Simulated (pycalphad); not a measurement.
Source of the numbers: pycalphad with the COST 507 light-alloy database (1999); pressure 1 atm. The data set is of 1999 and partly superseded. Diffusion is slow at the low end, where real alloys seldom reach equilibrium.

**Al-10.86Cu-0.61Mg (at.%): equilibrium cooling sequence**

```tsv
T (°C)	phases above	phases below
591.9	LIQUID	FCC_A1 + LIQUID
544.1	FCC_A1 + LIQUID	ALCU_THETA + FCC_A1 + LIQUID
534.8	ALCU_THETA + FCC_A1 + LIQUID	ALCU_THETA + FCC_A1
338.4	ALCU_THETA + FCC_A1	ALCU_THETA + FCC_A1 + SPHASE
```

Changes were sought between steps of 20 K, so a narrower field can be missed.

Database names, with the compositions (at.%) that they take in these runs: ALCU_THETA: Al 67 Cu 32; SPHASE: Al 50 Cu 25 Mg 25. FCC_A1 is fcc.
